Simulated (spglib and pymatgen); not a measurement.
## Ta2(Ni7B2)3 in Fm-3m

Space group Fm-3m (No. 225); a = b = c = 10.4235 Å, α = β = γ = 90.00°

```tsv
atom	site	symmetry	x	y	z
Ta	8c	-43m	0.2500	0.2500	0.2500
Ni	4a	m-3m	0.0000	0.0000	0.0000
Ni	32f	.3m	0.3842	0.3842	0.3842
Ni	48h	m.m2	0.0000	0.1703	0.1703
B	24e	4m.m	0.0000	0.0000	0.2680
```

**Question.** How many optical modes are there at Γ, of which symmetry, and which show in IR and Raman spectra?

**Answer.** Point group m-3m, 29 atoms in the primitive cell, 87 modes. Γ = 3A1g + A2g + 4Eg + 4T1g + 6T2g + 2A2u + 2Eu + 9T1u + 4T2u. Acoustic: T1u. IR active: 8T1u. Raman active: 3A1g + 4Eg + 6T2g. Silent: A2g + 4T1g + 2A2u + 2Eu + 4T2u. (Labels as in phonopy's character tables, standard setting.)

Structure: Materials Project mp-1192512, relaxed with DFT. By spglib and pymatgen, symprec 0.01 Å.
